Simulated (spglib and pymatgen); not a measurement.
This cell was written in a non-standard basis with a shifted origin.

```
K2EuAgCl6
1.0
    5.38517     5.38517     0.00000
    0.00000     0.00000    10.77034
   10.77034     5.38517     5.38517
Ag Cl Eu K
1 6 1 2
Cartesian
  8.71385   5.18360   7.40951
  5.99369   5.18360   2.02434
  8.71385   5.18360  10.07452
  3.32868   2.51859   2.02434
  6.04884   5.18360   7.40951
  3.32868   2.46345   7.40951
  8.71385   5.18360   4.74450
  8.71385   5.18360  12.79468
 11.40644   7.87619  10.10209
 11.40644   7.87619   4.71692
```

Task: Find the space group, the conventional cell and the occupied Wyckoff positions.

Result: Cubic, point group m-3m, Pearson symbol cF40; the primitive cell holds 10 atoms. Sites, in one of the equivalent choices of origin:

Space group Fm-3m (No. 225); a = 10.7703 Å, b = 10.7703 Å, c = 10.7703 Å, α = 90.00°, β = 90.00°, γ = 90.00°

```csv
atom,site,symmetry,x,y,z
K,8c,-43m,0.2500,0.2500,0.2500
Eu,4a,m-3m,0.0000,0.0000,0.0000
Ag,4b,m-3m,0.5000,0.5000,0.5000
Cl,24e,4m.m,0.0000,0.0000,0.2526
```

The structure is the DFT-relaxed one (GGA, GGA+U or r2SCAN) of Materials Project entry mp-1112472. Analysis: spglib and pymatgen, 0.01 Å.
